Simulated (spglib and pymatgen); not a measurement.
```
Ba(Cu2As)2
1.0
    2.11388     1.22045     8.25084
   -2.11388     1.22045     8.25084
    0.00000    -2.44090     8.25084
Ba Cu As
1 4 2
Direct
  0.00000   0.00000   0.00000
  0.55658   0.55658   0.55658
  0.44342   0.44342   0.44342
  0.85557   0.85557   0.85557
  0.14443   0.14443   0.14443
  0.75636   0.75636   0.75636
  0.24364   0.24364   0.24364
```

### Question
Give the reciprocal lattice vectors (with 2π) and the volume of the Brillouin zone.

### Answer
rows in 1/Å:
```
 1.4862   0.8580   0.2538
-1.4862   0.8580   0.2538
 0.0000  -1.7161   0.2538
```

Zone volume 1.942 Å⁻³.

### Question
How many irreducible k-points remain of a Γ-centred 12×12×12 mesh, with time reversal?

### Answer
189 of 1728.

The structure is the DFT-relaxed one (GGA, GGA+U or r2SCAN) of Materials Project entry mp-16052. Worked out with spglib and pymatgen to 0.01 Å.
